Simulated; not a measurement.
# Ta2CCl2 MXene bilayer (AA) in a perpendicular field, part 2 of 3

Aim: how the Ta2CCl2 MXene bilayer (AA) screens a field along its normal, and what the field does to its bands. A positive field points along +c.

Plane-wave DFT, PBE-D3(BJ), built-in PAW.

So far. Step 2 (Relaxing the slab): The lattice constant a goes from 3.226 to 3.285 Å.

**3. Atoms held, field 0**

A sawtooth potential applies the field, turning back in the middle of the vacuum. With the dipole correction the typed value is the field outside the slab. The induced dipole is small, so the SCF threshold is tight.

The cell differs from the one that the last finished run ended in (c 61.358 → 32.539 Å).

The input, input.yaml:

```yaml
crystal:
  lattice:
    - [3.2851309687, 0.0, 0.0]
    - [-1.6425654844, 2.8450068737, 0.0]
    - [0.0, 0.0, 32.5390331963]
  atoms:
    - { symbol: Cl, position: [0.3333333333, 0.6666666667, 0.2765908853] }
    - { symbol: Ta, position: [0.6666666667, 0.3333333333, 0.3323151437] }
    - { symbol: C, position: [0.0, 0.0, 0.3652675288] }
    - { symbol: Ta, position: [0.3333333333, 0.6666666667, 0.3982869002] }
    - { symbol: Cl, position: [0.6666666667, 0.3333333333, 0.4537600433] }
    - { symbol: Cl, position: [0.3333333333, 0.6666666667, 0.5462399567] }
    - { symbol: Ta, position: [0.6666666667, 0.3333333333, 0.6017130998] }
    - { symbol: C, position: [0.0, 0.0, 0.6347324712] }
    - { symbol: Ta, position: [0.3333333333, 0.6666666667, 0.6676848563] }
    - { symbol: Cl, position: [0.6666666667, 0.3333333333, 0.7234091147] }
kpoints:
  mp_grid: { grid: [18, 18, 1] }
  band_path:
    path: [[0, 0, 0], [0.5, 0, 0], [0.33333333, 0.33333333, 0], [0, 0, 0]]
    npoints: 16
hamiltonian:
  xc: pbe
  dispersion: d3bj
scf:
  occupations: { method: fermi_dirac, width: 0.05 }
  convergence: { dr2_threshold: 1.0e-10 }
efield:
  axis: 3
  dipole_correction: true
  ramp_position: 0.97
  ramp_width: 0.06
  amplitude: 0
output:
  dos: { projected: true, e_range: [-6, 5] }
  bader: true
  write_potential: true
  write_density: true
  volumetric_format: npy
  elf: true
```

The run is started by

```console
dft run input.yaml --threads 4 --pin off --max-ram 6144MiB --backend cpu --events-out ev --progress --plain --runs-dir out
```

Numbers of over 12 decimals in the logs are rounded to 6 here.

Output:

```text
[...]
Crystal: 10 atoms, lattice volume = 304.117 Å³
Basis set: ecut = 420 eV, 6073 PW (Γ)
Bands: 54, of which v1, the nominal top of the filled ones, is band 44 counted from 1 (43 counted from 0)
Symmetry: 6 space group operations
k-points: 37 of 324 (time reversal used)
[...]
SCF iter   1: F=—  HF=-44561.427572 eV  |F-HF|=—  |Δ(HF+E_count)|=         —  Δρ=6.33e-3  dr2=9.77e-1  ethr=1.77e-3  p=0.000 e·Å  D=1.03e-13 V/Å  ΔV_dip=-0.00 eV  dr2_dipole=6.43e-14  V_vac-E_F(+/−)=5.28/5.28 eV  ⟨swp⟩=8.4  Hψ=9821  notcnv=0  defer=4
efield: sawtooth ramp at fractional position 0.9700 (set: `efield.ramp_position`, or a place that a band, a saddle search or an elastic batch's reference lends), width 0.0600; the density the first Hamiltonian is built on has a dipole p = 0.000 e·Å; the dipole correction subtracts the counter field D = 1.03e-13 V/Å, which shifts the + side's vacuum level by -0.00 eV against the − side's; the planar-averaged density in the ramp window peaks in size at 6.9e-6 e/Å³
[...]
SCF iter   2: F=—  HF=-44561.313290 eV  |F-HF|=—  |Δ(HF+E_count)|=   1.14e-1  Δρ=4.77e-3  dr2=2.29e-1  ethr=1.11e-3  p=-0.000 e·Å  D=-2.23e-5 V/Å  ΔV_dip=0.00 eV  dr2_dipole=1.31e-9  V_vac-E_F(+/−)=3.22/3.22 eV  ⟨swp⟩=3.3  Hψ=3651  notcnv=0  defer=69
[...]
SCF iter  10: F=-44561.266453 eV  HF=-44561.266453 eV  |F-HF|=1.46e-11  |Δ(HF+E_count)|=  1.02e-10  Δρ=9.70e-8  dr2=3.71e-11  ethr=1.00e-12  p=-0.000 e·Å  D=-1.81e-8 V/Å  ΔV_dip=0.00 eV  dr2_dipole=3.22e-15  V_vac-E_F(+/−)=3.65/3.65 eV  ⟨swp⟩=10.5  Hψ=7335  notcnv=0
SCF 1 converged in 10 iterations: F = -44561.266453 eV  dr2 = 3.71e-11
[...]
NSCF: frozen V_eff on 49 k-points
efield: sawtooth ramp at fractional position 0.9700 (kept from the solve that this one continues, or follows in the run), width 0.0600; the density the first Hamiltonian is built on has a dipole p = -0.000 e·Å; the dipole correction subtracts the counter field D = -1.81e-8 V/Å, which shifts the + side's vacuum level by +0.00 eV against the − side's; the planar-averaged density in the ramp window peaks in size at 5.0e-6 e/Å³
[...]
SCF converged after 10 iterations
Free energy (F): -44561.266453 eV
[...]
Internal energy: -44561.243436 eV  (E = F + TS)
E sigma→0 (E₀):  -44561.254945 eV
Entropy (-TS):   -0.023017 eV (-2.302 meV/atom)
Fermi energy:    5.642588 eV
Dipole field:    D = 0.000000 V/Å  (p = 0.000000 e·Å, saw-weighted, corrected)
Work function:   Φ+ = 3.6497 eV   Φ− = 3.6496 eV
Levels:          The Fermi level and band energies are counted from a zero that moves with the ramp; work functions are not
[...]
--- Band table (eV; the first three rows and the last of 37) ---
  k-point 0: bands = [... 40 lower, 3.8641, 3.8641, 3.8662, 3.8662, 5.2201, 5.2315, 6.8003, 6.8003, ... 6 higher]
  k-point 1: bands = [... 40 lower, 3.8029, 3.8074, 3.9495, 3.9533, 5.2286, 5.2484, 6.6098, 6.6181, ... 6 higher]
  k-point 2: bands = [... 40 lower, 3.5957, 3.6018, 4.1795, 4.1857, 5.2521, 5.2933, 6.3806, 6.4583, ... 6 higher]
  k-point 36: bands = [... 40 lower, 4.5813, 4.6934, 4.9676, 4.9676, 4.9760, 4.9760, 7.2836, 7.5366, ... 6 higher]
--- Bader charges: 10 sites ---
  site symbol  charge [e]  shift [e]
     0     Cl     -0.6558     0.0016
     1     Ta      1.6390     0.0028
     2      C     -1.9639     0.0024
     3     Ta      1.6368     0.0028
     4     Cl     -0.6561     0.0016
     5     Cl     -0.6561     0.0016
     6     Ta      1.6368     0.0028
     7      C     -1.9638     0.0024
     8     Ta      1.6390     0.0028
     9     Cl     -0.6558     0.0016
  estimated error of the sums over rays = 6.8e-4 e
```

Elapsed: 29 s, on 4 threads of AMD EPYC 9R45, shared host; peak memory 1.2 GiB.

In the SCF lines HF is the Harris–Foulkes energy and dr2 the Hartree energy of the density residual, in eV; the loop may stop once dr2 is under the threshold and the program's other checks hold. Hψ counts applications of the Hamiltonian.

This step gave:

```
energy at zero smearing   : -44561.2549 eV
work function, upper face : 3.650 eV
dipole along the normal   : 7.35e-8 e·Å
```

Running mean over a fixed 2.7 Å (it still follows the layers) of the planar mean; the ramp of the sawtooth is left out. Electron's electrostatic potential energy less the Fermi level against z:

z (Å), electron's electrostatic potential energy less the Fermi level (eV) and a bar from the least value:
```
        4        3.6 ##############################
        5        3.6 ##############################
        6        3.6 ##############################
        7        3.0 #############################
        8       -1.1 ######################
        9       -5.1 ################
       10      -10.8 ######
       11      -12.1 ####
       12      -14.5 
       13      -11.7 #####
       14      -10.1 #######
       15       -4.0 #################
       16       -1.4 ######################
       17       -2.4 ####################
       18       -6.6 #############
       19      -11.2 #####
       20      -12.9 ###
       21      -13.9 #
       22      -11.4 #####
       23       -8.7 ##########
       24       -3.0 ###################
       25        1.0 ##########################
       26        3.5 ##############################
       27        3.6 ##############################
       28        3.6 ##############################
       29        3.6 ##############################
```

The density of states has structure finer than the step of the table below, so its rows give means over 0.2 eV, whole bins alone (the curve runs from -6 to 1.53 eV). Peaks (eV: height): -5.67: 14.7, -5.59: 15.6, -5.26: 21.6, -4.95: 14.9, -4.59: 19.2, 0.81: 7.31, 1.17: 11.2.

The density of states by energy, zero at the Fermi level; means over each step:

```
energy (eV)  density of states (states/eV a cell)
       -5.8                                  11.0
       -5.6                                  13.3
       -5.4                                  11.2
       -5.2                                  14.9
       -5.0                                  12.6
       -4.8                                  11.0
       -4.6                                  12.0
       -4.4                                  4.21
       -4.2                                  1.66
       -4.0                                  1.12
       -3.8                                  1.50
       -3.6                                  1.28
       -3.4                                  1.45
       -3.2                                  1.66
       -3.0                                  1.84
       -2.8                                  2.11
       -2.6                                  2.59
       -2.4                                  3.20
       -2.2                                  2.01
       -2.0                                  1.51
       -1.8                                  1.10
       -1.6                                  1.25
       -1.4                                  3.34
       -1.2                                  2.84
       -1.0                                  2.07
       -0.8                                  2.22
       -0.6                                  1.68
       -0.4                                  3.03
       -0.2                                  3.03
        0.0                                  2.48
        0.2                                  2.30
        0.4                                  2.12
        0.6                                  3.06
        0.8                                  5.37
        1.0                                  4.91
        1.2                                  8.07
        1.4                                  7.14
```

Projected DOS per atom over height of the atomic layer and energy from the Fermi level. Layers: Cl Ta C Ta Cl Cl Ta C Ta Cl from below.

Ten even steps from '0' (0.02 states/eV) to '9' (1.92 states/eV), each cell a mean:
```
0707007070
0606006060
0404004040
0202002020
0202002020
0303003030
0101001010
0202002020
0303003030
0101001010
0101001010
0202002020
0202002020
0101001010
0101001010
0000000000
1000110001
4151331514
5494664945
9474884749
8373773738
6343773436
```
Columns: height of the atomic layer (Å) from 9 to 23.5 (not evenly spaced); rows upwards: energy from the Fermi level (eV) from -5.96 to 1.51.

Electronic bands along the path, in eV, zero at the Fermi level:

```csv
point,band 41,band 42,band 43,band 44,band 45,band 46,band 47,band 48
Γ,-1.78,-1.78,-1.78,-1.78,-0.42,-0.41,1.16,1.16
halfway,-3.00,-2.97,-0.50,-0.49,-0.28,-0.16,0.72,0.95
M,-3.93,-3.90,1.39,1.39,1.52,1.52,1.67,1.85
halfway,-2.70,-2.66,0.13,0.15,0.76,0.78,1.75,1.81
K,-1.06,-0.95,-0.68,-0.68,-0.67,-0.67,1.64,1.89
halfway,-2.47,-2.36,-1.46,-1.45,0.64,0.82,1.19,1.21
Γ,-1.78,-1.78,-1.78,-1.78,-0.42,-0.41,1.16,1.16
```

ELF in the ca plane at fractional y = 0.333, with atoms of Ta and Cl within 0.2 Å of it. It is the smooth field of the valence electrons, not physical close to the nuclei.

Values, 5 rows by 16 columns, each cell a mean:
```
0.00 0.00 0.00 0.00 0.05 0.27 0.24 0.54 0.36 0.28 0.35 0.82 0.73 0.08 0.30 0.26
0.00 0.00 0.00 0.00 0.01 0.04 0.22 0.45 0.47 0.26 0.49 0.57 0.83 0.10 0.05 0.36
0.00 0.00 0.00 0.00 0.06 0.27 0.24 0.55 0.36 0.27 0.36 0.81 0.74 0.08 0.30 0.27
0.00 0.00 0.00 0.01 0.26 0.71 0.54 0.20 0.49 0.28 0.19 0.37 0.22 0.23 0.73 0.42
0.00 0.00 0.00 0.01 0.27 0.73 0.56 0.20 0.50 0.28 0.18 0.34 0.19 0.24 0.75 0.43
```
Columns run along c (16.0 Å, from fractional 0.10 to 0.59 of the cell), rows up along a (3.3 Å). Atoms in or near the plane, at fractional coordinates: Ta at (0.33, 0.67), Cl at (0.45, 0.67).

Valence density in the ca plane at fractional y = 0.333, with atoms of Ta and Cl within 0.2 Å of it. It is the smooth field of the valence electrons, not physical close to the nuclei.

Ten steps, logarithmic in the rise over the least value, from '0' (0.0 e/Å³) to '9' (4.2 e/Å³), each cell a mean:
```
00000000000001234445776554444456654211233445
00000000000000122358999644334577775311122347
00000000000000112369999753334676586411112358
00000000000000122358999744334577776311112358
00000000000001233347898644434567765211223346
00000000000002344444565555544455543111344444
00000000000012455543345555665333321112355543
00000000000012455543344555665332221012455543
00000000000012345443445555554344432112345543
```
Columns run along c (16.0 Å, from fractional 0.10 to 0.59 of the cell), rows up along a (3.3 Å). Atoms in or near the plane, at fractional coordinates: Ta at (0.33, 0.67), Cl at (0.45, 0.67).

Electrostatic potential energy in the ca plane at fractional y = 0.333, with atoms of Ta and Cl within 0.2 Å of it. With pseudopotentials it is smooth inside the atoms' cores, unlike the true potential.

Ten even steps from '0' (-45 eV) to '9' (9 eV), each cell a mean:
```
99999999999999999999988644578888887668999999
99999999999999999999986200268999884114899999
99999999999999999999985100048999971001799999
99999999999999999999985100058999972002799999
99999999999999999999987422478888886336999999
99999999999999999999988766788877888889999999
99999999999999999998889888888766789999999998
99999999999999999998889999988766789999999998
99999999999999999998888877888777789999999998
```
Columns run along c (16.0 Å, from fractional 0.06 to 0.55 of the cell; values clipped at the 3rd and 97th percentile), rows up along a (3.3 Å). Atoms in or near the plane, at fractional coordinates: Ta at (0.33, 0.67), Cl at (0.45, 0.67).

The work function of the upper face is 3.65 eV.

**4. Atoms held, field 0.05 V/Å**

Changes to input.yaml since step 3:

```diff
@@ -32,6 +32,4 @@
   ramp_width: 0.06
-  amplitude: 0
+  amplitude: 0.05
 output:
-  dos: { projected: true, e_range: [-6, 5] }
-  bader: true
   write_potential: true
@@ -39,2 +37 @@
   volumetric_format: npy
-  elf: true
```

Output:

```text
[...]
Crystal: 10 atoms, lattice volume = 304.117 Å³
Basis set: ecut = 420 eV, 6073 PW (Γ)
Bands: 54, of which v1, the nominal top of the filled ones, is band 44 counted from 1 (43 counted from 0)
Symmetry: 6 space group operations
k-points: 37 of 324 (time reversal used)
[...]
k-point 0: bands = [... 40 lower, 3.8638, 3.8638, 3.8664, 3.8664, 5.2198, 5.2316, 6.8000, 6.8000, ... 6 higher]
  k-point 1: bands = [... 40 lower, 3.8026, 3.8074, 3.9493, 3.9534, 5.2284, 5.2484, 6.6093, 6.6184, ... 6 higher]
  k-point 2: bands = [... 40 lower, 3.5954, 3.6019, 4.1793, 4.1858, 5.2519, 5.2932, 6.3804, 6.4582, ... 6 higher]
  k-point 36: bands = [... 40 lower, 4.5812, 4.6933, 4.9666, 4.9680, 4.9754, 4.9769, 7.2834, 7.5365, ... 6 higher]
[key lines of the parts left out:]
SCF converged after 11 iterations
Free energy (F): -44561.267489 eV
Fermi energy:    5.642495 eV
Dipole field:    D = 0.024657 V/Å  (p = 0.041439 e·Å, saw-weighted, corrected)
```

Run time: 11 s. Hardware: 4 threads; peak memory 1.1 GiB.

The dipole is 0.0414 e·Å.

**5. Single point, field -0.05 V/Å**

Changes to input.yaml since step 4:

```diff
@@ -32,3 +32,3 @@
   ramp_width: 0.06
-  amplitude: 0.05
+  amplitude: -0.05
 output:
```

Output:

```text
[...]
Crystal: 10 atoms, lattice volume = 304.117 Å³
Basis set: ecut = 420 eV, 6073 PW (Γ)
Bands: 54, of which v1, the nominal top of the filled ones, is band 44 counted from 1 (43 counted from 0)
Symmetry: 6 space group operations
k-points: 37 of 324 (time reversal used)
[...]
k-point 0: bands = [... 40 lower, 3.8638, 3.8638, 3.8664, 3.8664, 5.2198, 5.2316, 6.8000, 6.8000, ... 6 higher]
  k-point 1: bands = [... 40 lower, 3.8026, 3.8074, 3.9493, 3.9534, 5.2284, 5.2484, 6.6093, 6.6184, ... 6 higher]
  k-point 2: bands = [... 40 lower, 3.5954, 3.6019, 4.1793, 4.1858, 5.2519, 5.2932, 6.3804, 6.4582, ... 6 higher]
  k-point 36: bands = [... 40 lower, 4.5812, 4.6933, 4.9666, 4.9680, 4.9754, 4.9769, 7.2834, 7.5365, ... 6 higher]
[key lines of the parts left out:]
SCF converged after 11 iterations
Free energy (F): -44561.267489 eV
Fermi energy:    5.642495 eV
Dipole field:    D = -0.024657 V/Å  (p = -0.041439 e·Å, saw-weighted, corrected)
```

Run time: 11 s. Hardware: 4 threads; peak memory 1.1 GiB.

The dipole is -0.0414 e·Å.

**6. Atoms held, field 0.1 V/Å**

Changes to input.yaml since step 5:

```diff
@@ -32,3 +32,3 @@
   ramp_width: 0.06
-  amplitude: -0.05
+  amplitude: 0.1
 output:
```

Output:

```text
[...]
Crystal: 10 atoms, lattice volume = 304.117 Å³
Basis set: ecut = 420 eV, 6073 PW (Γ)
Bands: 54, of which v1, the nominal top of the filled ones, is band 44 counted from 1 (43 counted from 0)
Symmetry: 6 space group operations
k-points: 37 of 324 (time reversal used)
[...]
k-point 0: bands = [... 40 lower, 3.8630, 3.8630, 3.8666, 3.8666, 5.2190, 5.2318, 6.7992, 6.7992, ... 6 higher]
  k-point 1: bands = [... 40 lower, 3.8019, 3.8076, 3.9486, 3.9536, 5.2277, 5.2485, 6.6079, 6.6192, ... 6 higher]
  k-point 2: bands = [... 40 lower, 3.5947, 3.6021, 4.1787, 4.1859, 5.2514, 5.2932, 6.3799, 6.4581, ... 6 higher]
  k-point 36: bands = [... 40 lower, 4.5808, 4.6932, 4.9650, 4.9678, 4.9750, 4.9780, 7.2830, 7.5364, ... 6 higher]
[key lines of the parts left out:]
SCF converged after 11 iterations
Free energy (F): -44561.270597 eV
Fermi energy:    5.642216 eV
Dipole field:    D = 0.049315 V/Å  (p = 0.082881 e·Å, saw-weighted, corrected)
```

Wall time 10 s (4 threads); peak memory 1.1 GiB; 41 s of CPU time.

The dipole is 0.0829 e·Å.

**7. Atoms held, field 0.2 V/Å**

Changes to input.yaml since step 6:

```diff
@@ -32,3 +32,3 @@
   ramp_width: 0.06
-  amplitude: 0.1
+  amplitude: 0.2
 output:
```

Output:

```text
[...]
Crystal: 10 atoms, lattice volume = 304.117 Å³
Basis set: ecut = 420 eV, 6073 PW (Γ)
Bands: 54, of which v1, the nominal top of the filled ones, is band 44 counted from 1 (43 counted from 0)
Symmetry: 6 space group operations
k-points: 37 of 324 (time reversal used)
[...]
k-point 0: bands = [... 40 lower, 3.8606, 3.8606, 3.8668, 3.8668, 5.2160, 5.2326, 6.7962, 6.7962, ... 6 higher]
  k-point 1: bands = [... 40 lower, 3.7996, 3.8078, 3.9462, 3.9537, 5.2253, 5.2487, 6.6036, 6.6211, ... 6 higher]
  k-point 2: bands = [... 40 lower, 3.5921, 3.6025, 4.1764, 4.1860, 5.2495, 5.2928, 6.3775, 6.4578, ... 6 higher]
  k-point 36: bands = [... 40 lower, 4.5792, 4.6926, 4.9605, 4.9662, 4.9743, 4.9803, 7.2814, 7.5357, ... 6 higher]
[key lines of the parts left out:]
SCF converged after 11 iterations
Free energy (F): -44561.283031 eV
Fermi energy:    5.641085 eV
Dipole field:    D = 0.098642 V/Å  (p = 0.165784 e·Å, saw-weighted, corrected)
```

Wall time 10 s (4 threads); peak memory 1.1 GiB.

The dipole is 0.166 e·Å.

**8. Atoms held, field 0.3 V/Å**

Changes to input.yaml since step 7:

```diff
@@ -32,4 +32,6 @@
   ramp_width: 0.06
-  amplitude: 0.2
+  amplitude: 0.3
 output:
+  dos: { projected: true, e_range: [-6, 5] }
+  bader: true
   write_potential: true
@@ -37 +39,2 @@
   volumetric_format: npy
+  elf: true
```

Output:

```text
[...]
Crystal: 10 atoms, lattice volume = 304.117 Å³
Basis set: ecut = 420 eV, 6073 PW (Γ)
Bands: 54, of which v1, the nominal top of the filled ones, is band 44 counted from 1 (43 counted from 0)
Symmetry: 6 space group operations
k-points: 37 of 324 (time reversal used)
[...]
--- Bader charges: 10 sites ---
  site symbol  charge [e]  shift [e]
     0     Cl     -0.6662     0.0016
     1     Ta      1.6326     0.0028
     2      C     -1.9632     0.0024
     3     Ta      1.6375     0.0028
     4     Cl     -0.6559     0.0016
     5     Cl     -0.6563     0.0016
     6     Ta      1.6361     0.0028
     7      C     -1.9644     0.0024
     8     Ta      1.6454     0.0028
     9     Cl     -0.6455     0.0016
  estimated error of the sums over rays = 7.0e-4 e
[key lines of the parts left out:]
SCF converged after 11 iterations
Free energy (F): -44561.303756 eV
Fermi energy:    5.639150 eV
Dipole field:    D = 0.147999 V/Å  (p = 0.248735 e·Å, saw-weighted, corrected)
```

Run time: 30 s. Hardware: 4 threads; peak memory 1.1 GiB.

The dipole is 0.249 e·Å.

(Continued in part 3 of 3.)

[Logs are printed without paths, hosts, clocks, repeated set-up lines and the standing remarks that a program may print on its own settings, such as how far it seeks lower states.]

[Hosts, paths, dates, database ids (printed as entryN), source tags and the programs' standing remarks are cut or masked in the printed files.]

[Maps of the electrostatic potential energy from the program leave out the sawtooth potential of an applied field or a dipole correction, so their vacuum need not be flat; planar profiles and work functions include it.]

[The density of states shown here was stored with 400 of the rows of the run's finer table, so its peaks can read low, often by over a quarter, or be missed, and its means over a window can be off by a tenth or more.]
